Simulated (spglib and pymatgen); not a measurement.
A powder of NdSe₂ is tetragonal.

Simulated powder pattern, Cu Kα, λ = 1.54184 Å (kinematic, ideal powder, no thermal factors, no anomalous dispersion; the 18 strongest lines at most, above 1 %, up to 2θ = 90°):

| 2θ (°) | I/Imax (%) |
|---|---|
| 23.78 | 42 |
| 30.41 | 35 |
| 31.23 | 33 |
| 32.19 | 70 |
| 37.06 | 100 |
| 38.16 | 58 |
| 43.55 | 58 |
| 50.21 | 12 |
| 54.55 | 27 |
| 58.08 | 16 |
| 59.26 | 32 |
| 63.28 | 19 |
| 69.41 | 11 |
| 72.26 | 12 |
| 72.79 | 13 |
| 75.31 | 15 |
| 75.66 | 24 |
| 85.61 | 13 |

Index the lines and give the lattice centring and cell parameters.

Centring P, a = b = 4.1567 Å, c = 8.5926 Å, α = β = γ = 90.00°. Lines: 23.78° (101), 30.41° (110), 31.23° (003), 32.19° (111), 37.06° (112), 38.16° (103), 43.55° (200), 50.21° (211), 54.55° (203), 58.08° (105), 59.26° (213), 63.28° (220), 69.41° (106), 72.26° (223), 72.79° (311), 75.31° (215), 75.66° (312), 85.61° (216). The structure behind the pattern has space group P4/nmm, origin choice 1 (No. 129); the lines alone need not fix it.

The structure is the DFT-relaxed one (GGA, GGA+U or r2SCAN) of Materials Project entry mp-1018817. (spglib and pymatgen; tolerance 0.01 Å.)
